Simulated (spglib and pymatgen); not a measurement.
## LaSn2Rh structure problem

LaSn2Rh: orthorhombic, a = 4.6563 Å, b = 17.2512 Å, c = 9.7049 Å, α = 90.00°, β = 90.00°, γ = 90.00°.

Give the spacings of the planes (2 1 -2) and (3 -2 -1) and the angle between them.

d(2 1 -2) = 2.084 Å, d(3 -2 -1) = 1.509 Å, angle between normals 23.7°; both lie in the zone [-5 -4 -7].

Give the spacings of the planes (012) and (310) and the angle between them.

d(012) = 4.671 Å, d(310) = 1.546 Å, angle between normals 88.6°; both lie in the zone [-2 6 -3].

Give the spacings of the planes (-1 0 2) and (3 -2 2) and the angle between them.

d(-1 0 2) = 3.360 Å, d(3 -2 2) = 1.457 Å, angle between normals 118.0°; both lie in the zone [241].

Coordinates from mp-17370 of the Materials Project (computed, not measured). By spglib and pymatgen, symprec 0.01 Å.
